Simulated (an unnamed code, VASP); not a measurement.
## Cross-check of AlSiPb between VASP and the unnamed code

One calculation is typed for both programs; each brings its own data sets. How far apart do they land? The cell is generated by rule, not measured, and may not be a known phase. Of the first pair: The two relaxations start from unlike cells of this crystal (the structure described is the unnamed code's start), so only their ends are compared.

Method: plane waves, with VASP 6.6.1 beside it; PBEsol, in the unnamed code.

**1. Starting point**

The structure is hexagonal, space group P-6m2 (No. 187). Conventional cell: a = 3.696 Å, b = 3.696 Å, c = 4.157 Å, α = 90.00°, β = 90.00°, γ = 120.00°. Nearest to Pb lie 6 Si at 2.98 Å and 6 Al at 2.98 Å. Al has 3 Si at 2.13 Å and 6 Pb at 2.98 Å nearest. Nearest to Si lie 3 Al at 2.13 Å and 6 Pb at 2.98 Å. Farther neighbours are not listed.

**2. VASP: relaxation of cell and atoms, PBEsol, pair 1**

The relaxed volume is the usual yardstick between codes: in a stiff, nearly cubic crystal its relative difference is about their pressure difference at one cell divided by the bulk modulus.

Lines of VASP's logs that name or quote its potential files are left out.

The input, INCAR:

```
SYSTEM = AlSiPb
PREC = Accurate
ENCUT = 500
EDIFF = 1E-07
NELM = 120
ISMEAR = 0
SIGMA = 0.1
LREAL = .FALSE.
ALGO = Normal
GGA = PS
NBANDS = 16
LORBIT = 11
LWAVE = .FALSE.
LCHARG = .FALSE.
ISIF = 3
IBRION = 2
NSW = 80
EDIFFG = -0.005
LASPH = .TRUE.
GGA_COMPAT = .FALSE.
NELMIN = 4
KPAR = 2
```

The input, POSCAR:

```
AlSiPb
1.0
    4.2565266118     -0.0000035615      0.0000000000
   -2.1282610947      3.6862612452      0.0000000000
    0.0000000000      0.0000000000      4.2978265571
Pb Al Si
1 1 1
Direct
    0.0000000000      0.0000000000      0.0000000000
    0.6666668610      0.3333335416      0.5000000000
    0.3333335658      0.6666667708      0.5000000000
```

The input, KPOINTS:

```
Automatic mesh
0
Gamma
6 6 6
0 0 0
```

The projector-augmented-wave data sets are Pb_d, Al and Si (PBE family, release 64).

The run is started by

```console
mpirun -np 2 vasp_std
```

Numbers of over 12 decimals in the logs are rounded to 6 here.

The log of the run:

```text
[banner, memory and clock lines left out]
running    2 mpi-ranks, on    1 nodes
 distrk:  each k-point on    1 cores,    2 groups
 distr:  one band on    1 cores,    1 groups

 POSCAR found type information on POSCAR PbAlSi
 POSCAR found :  3 types and       3 ions
|                                                                             |
|               ----> ADVICE to this user running VASP <----                  |
|                                                                             |
|     You enforced a specific xc type in the INCAR file but a different       |
|     [... a line on the potential file left out ...]
|     I HOPE YOU KNOW WHAT YOU ARE DOING!                                     |
|                                                                             |

 LDA part: xc-table for (Slater+PW92), standard interpolation
 POSCAR, INCAR and KPOINTS ok, starting setup
 FFT: planning ... GRIDC
 FFT: planning ... GRID_SOFT
 FFT: planning ... GRID
 WAVECAR not read
 entering main loop
       N       E                     dE             d eps       ncg     rms          rms(c)
DAV:   1     0.135383770964E+03    0.13538E+03   -0.91839E+03   904   0.119E+03
DAV:   2    -0.515497619035E+01   -0.14054E+03   -0.13720E+03   928   0.308E+02
DAV:   3    -0.133279628786E+02   -0.81730E+01   -0.81240E+01  1248   0.766E+01
DAV:   4    -0.134839676157E+02   -0.15600E+00   -0.15598E+00  1160   0.122E+01
DAV:   5    -0.134894351249E+02   -0.54675E-02   -0.54674E-02  1344   0.193E+00    0.345E+00
DAV:   6    -0.131731380883E+02    0.31630E+00   -0.67871E-01  1216   0.669E+00    0.184E+00
DAV:   7    -0.131339969696E+02    0.39141E-01   -0.18745E-01  1200   0.249E+00    0.687E-01
DAV:   8    -0.131301336096E+02    0.38634E-02   -0.21578E-02  1104   0.121E+00    0.139E-01
DAV:   9    -0.131299288693E+02    0.20474E-03   -0.15243E-03  1216   0.261E-01    0.813E-02
DAV:  10    -0.131299142545E+02    0.14615E-04   -0.16115E-04  1072   0.701E-02    0.457E-02
DAV:  11    -0.131299088609E+02    0.53936E-05   -0.52374E-05  1160   0.654E-02    0.168E-02
DAV:  12    -0.131299078683E+02    0.99267E-06   -0.52715E-06  1160   0.204E-02    0.600E-03
DAV:  13    -0.131299078246E+02    0.43703E-07   -0.30236E-07  1032   0.362E-03
   1 F= -.13129908E+02 E0= -.13127526E+02  d E =-.131299E+02
 curvature:   0.00 expect dE= 0.000E+00 dE for cont linesearch  0.000E+00
 trial: gam= 0.00000 g(F)=  0.231E-42 g(S)=  0.145E-04 ort = 0.000E+00 (trialstep = 0.100E+01)
 search vector abs. value=  0.145E-04
 bond charge predicted
       N       E                     dE             d eps       ncg     rms          rms(c)
DAV:   1    -0.131299545153E+02   -0.46647E-04   -0.16245E-03  1128   0.500E-01    0.307E-02
DAV:   2    -0.131299251091E+02    0.29406E-04   -0.70068E-05  1152   0.125E-01    0.152E-02
DAV:   3    -0.131299166323E+02    0.84768E-05   -0.26135E-05  1160   0.783E-02    0.375E-03
DAV:   4    -0.131299158436E+02    0.78869E-06   -0.26985E-06  1032   0.211E-02    0.119E-03
DAV:   5    -0.131299157822E+02    0.61445E-07   -0.23594E-07   792   0.646E-03
   2 F= -.13129916E+02 E0= -.13127563E+02  d E =-.795760E-05
 trial-energy change:   -0.000008  1 .order   -0.000008   -0.000014   -0.000002
 step:   1.2968(harm=  1.2019)  dis= 0.00000  next Energy=   -13.129916 (dE=-0.831E-05)
 reached required accuracy - stopping structural energy minimisation
```

OUTCAR, selected parts (step 2):

```text
ion  position               nearest neighbor table
   1  0.000  0.000  0.000-   2 3.26   2 3.26   3 3.26   3 3.26   3 3.26   3 3.26   2 3.26   2 3.26
                             2 3.26   2 3.26   3 3.26   3 3.26
   2  0.667  0.333  0.500-   3 2.46   3 2.46   3 2.46   1 3.26   1 3.26   1 3.26   1 3.26   1 3.26
                             1 3.26
   3  0.333  0.667  0.500-   2 2.46   2 2.46   2 2.46   1 3.26   1 3.26   1 3.26   1 3.26   1 3.26
                             1 3.26

  LATTYP: Found a hexagonal cell.
 ALAT       =     4.2565266118
 C/A-ratio  =     1.0097027340

 Subroutine GETGRP returns: Found 12 space group operations
 (whereof 12 operations were pure point group operations)

The static configuration has the point symmetry D_3h.

 Found     28 irreducible k-points:

   k-points           NKPTS =     28   k-points in BZ     NKDIM =     28   number of bands    NBANDS=     16

   dimension x,y,z NGX =    32 NGY =   32 NGZ =   32
   dimension x,y,z NGXF=    64 NGYF=   64 NGZF=   64

   ENCUT  =  500.0 eV  36.75 Ry    6.06 a.u.   7.76  7.76  7.84*2*pi/ulx,y,z

   NELECT =      21.0000    total number of electrons

 k-points in reciprocal lattice and weights: Automatic mesh
   0.00000000  0.00000000  0.00000000       0.005
   0.16666667 -0.00000000  0.00000000       0.028
   0.33333333  0.00000000  0.00000000       0.028
   0.50000000  0.00000000  0.00000000       0.014
   0.16666667  0.16666667  0.00000000       0.028
   0.33333333  0.16666667  0.00000000       0.056
   0.33333333  0.33333333  0.00000000       0.009
   0.00000000  0.00000000  0.16666667       0.009
   0.16666667 -0.00000000  0.16666667       0.056
[...]
0.33333333  0.16666667  0.50000000       0.056
   0.33333333  0.33333333  0.50000000       0.009

 average (electrostatic) potential at core
       1 -90.2854       2 -73.3564       3 -82.2779

 E-fermi :   7.1251

 k-point     1 :       0.0000    0.0000    0.0000
  band No.  band energies     occupation
    ...
      8       4.0503      2.00000
      9       5.6379      2.00000
     10       5.6379      2.00000
     11       7.0802      1.47464
     12       7.0802      1.47461
     13       7.7532      0.00000
     14      10.1994      0.00000
     15      12.6554      0.00000
     16      14.1761      0.00000

 k-point     2 :       0.1667   -0.0000    0.0000
  band No.  band energies     occupation
    ...
      7       1.2948      2.00000
      8       4.0767      2.00000
      9       4.3760      2.00000
     10       4.7901      2.00000
     11       6.8572      1.99985
     12       8.3532      0.00000
     13       9.4174      0.00000
     14      11.2453      0.00000
     15      11.6863      0.00000
     16      12.7979      0.00000

 k-point     3 :       0.3333    0.0000    0.0000
  band No.  band energies     occupation
    ...
      7      -0.1502      2.00000
      8       3.0712      2.00000
      9       3.9734      2.00000
     10       5.3208      2.00000
     11       6.9988      1.92608
     12       9.0353      0.00000
     13       9.6763      0.00000
     14      10.1325      0.00000
     15      11.9396      0.00000
     16      12.7956      0.00000

  Total       -0.0015574     -0.0015574     -0.0144758      0.0000000      0.0000000     -0.0000000
  in kB       -0.0369892     -0.0369891     -0.3437992      0.0000000      0.0000000     -0.0000000
  external PRESSURE =      -0.1392592 kB  Pullay stress =       0.0000000 kB

  energy-cutoff  :      500.00
  volume of cell :       67.46
      direct lattice vectors                 reciprocal lattice vectors
     4.257799338 -0.000003563  0.000000000     0.234863225  0.135598166 -0.000000000
    -2.128897457  3.687363459 -0.000000000     0.000000227  0.271196614 -0.000000000
     0.000000000  0.000000000  4.296828287     0.000000000  0.000000000  0.232729803

 POSITION                                       TOTAL-FORCE (eV/Angst)
 -----------------------------------------------------------------------------------
     -2.12890      3.68736     -0.00000        -0.000000     -0.000000     -0.000000
      2.12890      1.22912      2.14841         0.000000      0.000000      0.000000
      0.00000      2.45824      2.14841         0.000000      0.000000     -0.000000
 -----------------------------------------------------------------------------------
    total drift:                                0.000007      0.000036     -0.000000

  FREE ENERGIE OF THE ION-ELECTRON SYSTEM (eV)
  ---------------------------------------------------
  free  energy   TOTEN  =       -13.1299157822 eV

  energy  without entropy=      -13.1252103070  energy(sigma->0) =      -13.12756304

 reached required accuracy - stopping structural energy minimisation

 total charge
# of ion       s       p       d       tot
------------------------------------------
    1        1.398   0.699   9.825  11.922
    2        0.442   0.353   0.000   0.794
    3        0.810   0.828   0.000   1.638
--------------------------------------------------
tot          2.650   1.880   9.825  14.354

[... 3 further parts left out ...]
```

**3. The unnamed code: relaxation of cell and atoms, PBEsol, pair 1**

The unnamed code runs on its default PAW (the set named soft_2) files.

Its own start cell and the same functional, mesh and smearing now go to the unnamed code, which takes its cutoff from its data sets.

The input, input.yaml:

```yaml
crystal:
  lattice:
    - [3.69585, 0.0, 0.0]
    - [-1.84792, 3.2007, 0.0]
    - [0.0, 0.0, 4.15652]
  atoms:
    - { symbol: Pb, position: [0.0, 0.0, 0.0] }
    - { symbol: Al, position: [0.66666667, 0.33333333, 0.5] }
    - { symbol: Si, position: [0.33333333, 0.66666667, 0.5] }
kpoints:
  mp_grid: { grid: [6, 6, 6] }
hamiltonian:
  xc: pbesol
scf:
  occupations: { method: gaussian, width: 0.1 }
output:
  forces: true
  stress: true
  eigenvalues: true
relax:
  adjacent_minimum: "off"
  f_tol: 0.05
  max_steps: 80
  cell: { stress_tol: 0.5 }
```

The run is started by

```console
dft run input.yaml --threads 8 --pin off --max-ram 14336MiB --backend cpu --events-out ev --progress --plain --runs-dir out
```

The log of the run:

```text
The last accepted step is kept in <dir> (removed where the run ends without a failure and the disk answers)
Engine: dft, aarch64-unknown-linux-gnu
Pseudopotentials: kind: paw
Pseudopotential: Pb, paw, valence charge 14, recommended cutoff 420 eV (normal), Pb.paw
Pseudopotential: Al, paw, valence charge 3, recommended cutoff 420 eV (normal), Al.paw
Pseudopotential: Si, paw, valence charge 4, recommended cutoff 420 eV (normal), Si.paw
Functional definition: PBEsol
  exchange = pbesol_x
  correlation = pbesol_c
Crystal: 3 atoms, lattice volume = 49.169 Å³
Basis set: ecut = 420 eV, 997 PW (Γ), exchange–correlation on 50×50×60 points (8 copies of the dense FFT grid, shifted against one another)
Bands: 15, of which v1, the nominal top of the filled ones, is band 11 counted from 1 (10 counted from 0)
Symmetry: 12 space group operations
Space group: P-6m2 (ITA 187), of the structure as read, at distance tolerance 3.7e-5 Å
k-points: 28 of 216 (time reversal used)
Non-local potential: Pb, projectors of the file, l = 0: 2, l = 1: 2, l = 2: 2, l = 3: 2
Non-local potential: Al, projectors of the file, l = 0: 2, l = 1: 2, l = 2: 1
Non-local potential: Si, projectors of the file, l = 0: 2, l = 1: 2, l = 2: 2
PAW form: soft (Blöchl's): semilocal exchange-correlation on the pseudo side does not see the compensation charge
PAW frozen core: Pb, regenerated for the run's functional, and the local potential with it (the file was generated under x = pbe(κ = 0.804, μ = 0.219515), c = pbe(β = 0.066725))
PAW frozen core: Al, regenerated for the run's functional, and the local potential with it (the file was generated under x = pbe(κ = 0.804, μ = 0.219515), c = pbe(β = 0.066725))
PAW frozen core: Si, regenerated for the run's functional, and the local potential with it (the file was generated under x = pbe(κ = 0.804, μ = 0.219515), c = pbe(β = 0.066725))
PAW one-centre angular grid: Pb, 590 points (default); XC on 64 Gauss nodes
PAW one-centre angular grid: Al, 110 points (default); XC on 64 Gauss nodes
PAW one-centre angular grid: Si, 110 points (default); XC on 64 Gauss nodes
Initial density: superposition of atomic densities (neutral atoms: chi_scale 0, normalization atom), corrected by the library's trained network
Initial wavefunctions: pseudopotential atomic-orbital guess
Functional: x = pbesol(κ = 0.804, μ = 0.123457), c = pbesol(β = 0.046)
SCF iter   1: F=—  HF=-12897.932795 eV  |F-HF|=—  |Δ(HF+E_count)|=         —  Δρ=5.67e-3  dr2=4.03e-2  ethr=1.77e-3  ⟨swp⟩=6.8  Hψ=2736  notcnv=0
preconditioner: auto → none  [insulator: Δε(μ)=0.249 eV  Ē_g=14.759 eV  σ=0.100 eV  W_gap=0.69  n_scr=8 (ndim 8)  ℏωp=24.3 eV  f_vac=0.000  D(μ)=1.01/eV (n_scr^D=2)  ε∞_Penn≈3.7]
SCF iter   2: F=—  HF=-12897.920127 eV  |F-HF|=—  |Δ(HF+E_count)|=   1.27e-2  Δρ=2.10e-3  dr2=3.27e-3  ethr=1.92e-4  ⟨swp⟩=2.1  Hψ=823  notcnv=0  defer=11
SCF iter   3: F=—  HF=-12897.919083 eV  |F-HF|=—  |Δ(HF+E_count)|=   1.04e-3  Δρ=9.09e-4  dr2=1.95e-4  ethr=1.56e-5  ⟨swp⟩=2.6  Hψ=671  notcnv=0  defer=11
SCF iter   4: F=—  HF=-12897.919113 eV  |F-HF|=—  |Δ(HF+E_count)|=   3.01e-5  Δρ=2.61e-4  dr2=1.38e-5  ethr=9.28e-7  ⟨swp⟩=1.8  Hψ=563  notcnv=0  defer=11
SCF iter   5: F=—  HF=-12897.919064 eV  |F-HF|=—  |Δ(HF+E_count)|=   4.85e-5  Δρ=2.07e-5  dr2=1.57e-7  ethr=6.55e-8  ⟨swp⟩=1.2  Hψ=415  notcnv=0  defer=11
SCF iter   6: F=-12897.919064 eV  HF=-12897.919064 eV  |F-HF|=3.47e-10  |Δ(HF+E_count)|=   9.65e-9  Δρ=2.60e-6  dr2=1.92e-9  ethr=4.76e-10  ⟨swp⟩=7.8  Hψ=2272  notcnv=0
SCF 1 converged in 6 iterations: F = -12897.919064 eV  dr2 = 1.92e-9
  greatest PAW one-centre occupation: 0.978 electrons in one spin orbital (limit 2), on the Pb atom at site 0 (counted from 0), in its partial waves of l = 2
relax step   1: F+E_penalty+E_count = -12897.91906419 eV  Δ(F+E_penalty+E_count) = +0.000e0 eV  max|allowed force component| = 1.619e-16 eV/Å  Δτ_max = 0.0000 Å  P = +46.650 GPa  Ω = 49.169 Å³  (6 SCF iters, dr2 threshold 1.00e-7 eV, accepted)
[...]
relax step   5: F+E_penalty+E_count = -12900.24772941 eV  Δ(F+E_penalty+E_count) = -1.125e-2 eV  max|allowed force component| = 5.397e-17 eV/Å  Δτ_max = 0.0000 Å  P = +0.116 GPa  Ω = 67.095 Å³  energy of the carried Pulay correction = -4.589e-3 eV  (5 SCF iters, dr2 threshold 3.00e-7 eV, accepted)
[...]
relax step   6: F+E_penalty+E_count = -12900.27343149 eV  Δ(F+E_penalty+E_count) = -2.570e-2 eV  max|allowed force component| = 3.893e-17 eV/Å  Δτ_max = 0.0000 Å  P = +0.556 GPa  Ω = 67.095 Å³  stress off target by 8.11e-1 GPa  SCF on the basis re-selected at this cell (its energy is not comparable with the rows above)  (5 SCF iters)
[...]
relax step   7: F+E_penalty+E_count = -12900.27483769 eV  Δ(F+E_penalty+E_count) = -1.406e-3 eV  max|allowed force component| = 1.280e-16 eV/Å  Δτ_max = 0.0000 Å  P = +0.044 GPa  Ω = 67.424 Å³  energy of the carried Pulay correction = -5.837e-5 eV  (4 SCF iters, dr2 threshold 3.00e-7 eV, accepted)
[...]
relax step   8: F+E_penalty+E_count = -12900.27489665 eV  Δ(F+E_penalty+E_count) = -5.897e-5 eV  max|allowed force component| = 1.280e-16 eV/Å  Δτ_max = 0.0000 Å  P = +0.043 GPa  Ω = 67.424 Å³  stress off target by 7.47e-2 GPa  SCF on the basis re-selected at this cell (its energy is not comparable with the rows above)  (3 SCF iters)
basis re-selected at this cell: Δ(F+E_penalty+E_count) = -5.897e-5 eV, ΔP = -0.000 GPa vs the last step (what re-selecting the basis moved, of the pressure what is left beyond the Pulay correction that the steps carried, after the strain that the cell walked since its last selection, with what the two solves' SCF thresholds leave and, on support functions, any second-order correction that the steps lacked; it is no m [...]
SCF converged after 3 iterations
Free energy (F): -12900.274897 eV
Harris-Foulkes:  -12900.274897 eV  (|F-HF|=3.64e-11)
Internal energy: -12900.270016 eV  (E = F + TS)
E sigma→0 (E₀):  -12900.272456 eV
Entropy (-TS):   -0.004881 eV (-1.627 meV/atom)
Fermi energy:    8.889146 eV
--- Per-component energies (eV) ---
  E_band       = -40.650350
  E_kinetic    = 350.293035
  E_local      = -1246.812200  (includes V_loc(G=0)·N_el)
  E_nonlocal   = 388.763582
  E_hartree    = 508.015781
  E_xc         = -312.589741
  E_vxc        = -208.006865  (∫ρ·V_xc dr)
  E_paw        = -11208.931831  (= ΣΔE_a)
  E_vpaw       = -340.919979  (= ΣTr[D̂ρ^β])
  E_aug_tail   = 0.000050  (compensation charges beyond the density's cutoff)
  E_ewald      = -1379.121509
  E_core_change = 0.112816  (= ΣΔE_core)
  E_smearing   = -0.004881  (= −TS)
  E_closure    = -0.000000  (closes the sum)
  Σ components = -12900.274897   (vs F -12900.274897, Δ=0.00e0)
--- Forces (eV/Å), atoms counted from 1 ---
  atom   1  Pb     0.00000000     0.00000000    -0.00000000
  atom   2  Al     0.00000000    -0.00000000    -0.00000000
  atom   3  Si    -0.00000000     0.00000000     0.00000000
  max |Σ_I F_I| component: 9.14e-17 eV/Å
--- Stress (GPa, compression-positive) ---
        0.074661       0.000000       0.000000
        0.000000       0.074661       0.000000
        0.000000       0.000000      -0.019487
  P = ⅓ Tr σ = 0.0433 GPa (0.433 kbar)
--- Band table (eV; the first three rows and the last of 28) ---
  k-point 0: bands = [... 7 lower, 5.8048, 7.4030, 7.4030, 8.8536, 8.8536, 9.5257, 11.9709, 14.4213]
  k-point 1: bands = [... 7 lower, 6.9601, 7.4689, 7.4689, 9.0971, 9.0971, 9.7474, 12.5079, 13.6356]
  k-point 2: bands = [... 7 lower, 7.5996, 7.5996, 8.4589, 9.8374, 9.8374, 10.1633, 12.3006, 12.7280]
  k-point 27: bands = [... 7 lower, 3.2419, 3.7000, 5.2029, 5.6955, 11.7290, 13.4302, 14.1184, 14.4598]
--- Relaxed structure (6 steps of the walk, 6 accepted, 2 SCFs on fresh bases) ---
  F+E_penalty+E_count = -12900.27489665 eV   max|allowed force component| = 1.280e-16 eV/Å   (the final SCF, on the basis selected at the relaxed cell)
  cell:  # Å, volume = 67.4241 Å³
    - [4.255075, -3.3235499603368497e-6, -1.270872632382056e-17]
    - [-2.127534, 3.685004, 6.3543545652908945e-18]
    - [-1.429280816191298e-17, 0, 4.300020]
  atoms:
    - { symbol: Pb, position: [0, 0, 0] }
    - { symbol: Al, position: [0.666667, 0.333333, 0.500000] }
    - { symbol: Si, position: [0.333333, 0.666667, 0.500000] }
```

Wall time 3.8 s (8 threads of Arm Neoverse V2, shared host); peak memory 0.43 GiB.

**4. Comparison**

Known differences besides the potentials themselves: the cutoff is 420 eV in the unnamed code and 500 eV in VASP; the unnamed code makes its cores anew for this functional, VASP keeps those of its PBE data sets; the unnamed code adds a Pulay correction to the stress that steers its cell, VASP none. Total energies have different zeros and are not compared.

Compared:

| quantity | unnamed code | VASP | difference |
| --- | --- | --- | --- |
| volume (Å³) | 67.42 | 67.46 | -0.05 % |
| edge a after relaxation, in the typed setting (Å) | 4.255 | 4.258 | -0.06 % |
| edge c after relaxation, in the typed setting (Å) | 4.300 | 4.297 | +0.07 % |

(Continued in part 2 of 2.)

[Lines on the potential files, build, host, timing and source positions are cut from VASP's logs without a mark.]

[Logs are printed without paths, hosts, clocks, repeated set-up lines and the standing remarks that a program may print on its own settings, such as how far it seeks lower states.]

[Hosts, paths, dates, database ids (printed as entryN), source tags and the programs' standing remarks are cut or masked in the printed files.]

[VASP runs that did not converge can be left out without a line of their own.]
